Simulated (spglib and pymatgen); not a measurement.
Er$_{5}$Ni$_{2}$Sb in I4/mcm

Space group I4/mcm (No. 140); a = b = 7.5203 Å, c = 13.1827 Å, α = β = γ = 90.00°

```
atom  site  symmetry       x       y       z
----  ----  --------  ------  ------  ------
Er      4c     4/m..  0.0000  0.0000  0.0000
Er     16l       ..m  0.1565  0.3435  0.1359
Ni      8h      m.2m  0.3691  0.1309  0.0000
Sb      4a       422  0.0000  0.0000  0.2500
```

### Question
Generate every atomic position in the conventional cell.

### Answer
32 atoms, in fractional coordinates:

```json
[
 {"atom": "Er", "x": "0.0000", "y": "0.0000", "z": "0.0000"},
 {"atom": "Er", "x": "0.0000", "y": "0.0000", "z": "0.5000"},
 {"atom": "Er", "x": "0.5000", "y": "0.5000", "z": "0.0000"},
 {"atom": "Er", "x": "0.5000", "y": "0.5000", "z": "0.5000"},
 {"atom": "Er", "x": "0.1565", "y": "0.3435", "z": "0.1359"},
 {"atom": "Er", "x": "0.1565", "y": "0.3435", "z": "0.8641"},
 {"atom": "Er", "x": "0.1565", "y": "0.6565", "z": "0.3641"},
 {"atom": "Er", "x": "0.1565", "y": "0.6565", "z": "0.6359"},
 {"atom": "Er", "x": "0.3435", "y": "0.1565", "z": "0.3641"},
 {"atom": "Er", "x": "0.3435", "y": "0.1565", "z": "0.6359"},
 {"atom": "Er", "x": "0.3435", "y": "0.8435", "z": "0.1359"},
 {"atom": "Er", "x": "0.3435", "y": "0.8435", "z": "0.8641"},
 {"atom": "Er", "x": "0.6565", "y": "0.1565", "z": "0.1359"},
 {"atom": "Er", "x": "0.6565", "y": "0.1565", "z": "0.8641"},
 {"atom": "Er", "x": "0.6565", "y": "0.8435", "z": "0.3641"},
 {"atom": "Er", "x": "0.6565", "y": "0.8435", "z": "0.6359"},
 {"atom": "Er", "x": "0.8435", "y": "0.3435", "z": "0.3641"},
 {"atom": "Er", "x": "0.8435", "y": "0.3435", "z": "0.6359"},
 {"atom": "Er", "x": "0.8435", "y": "0.6565", "z": "0.1359"},
 {"atom": "Er", "x": "0.8435", "y": "0.6565", "z": "0.8641"},
 {"atom": "Ni", "x": "0.1309", "y": "0.3691", "z": "0.5000"},
 {"atom": "Ni", "x": "0.1309", "y": "0.6309", "z": "0.0000"},
 {"atom": "Ni", "x": "0.3691", "y": "0.1309", "z": "0.0000"},
 {"atom": "Ni", "x": "0.3691", "y": "0.8691", "z": "0.5000"},
 {"atom": "Ni", "x": "0.6309", "y": "0.1309", "z": "0.5000"},
 {"atom": "Ni", "x": "0.6309", "y": "0.8691", "z": "0.0000"},
 {"atom": "Ni", "x": "0.8691", "y": "0.3691", "z": "0.0000"},
 {"atom": "Ni", "x": "0.8691", "y": "0.6309", "z": "0.5000"},
 {"atom": "Sb", "x": "0.0000", "y": "0.0000", "z": "0.2500"},
 {"atom": "Sb", "x": "0.0000", "y": "0.0000", "z": "0.7500"},
 {"atom": "Sb", "x": "0.5000", "y": "0.5000", "z": "0.2500"},
 {"atom": "Sb", "x": "0.5000", "y": "0.5000", "z": "0.7500"}
]
```

Structure: Materials Project mp-1213207, relaxed with DFT. By spglib and pymatgen, symprec 0.01 Å.
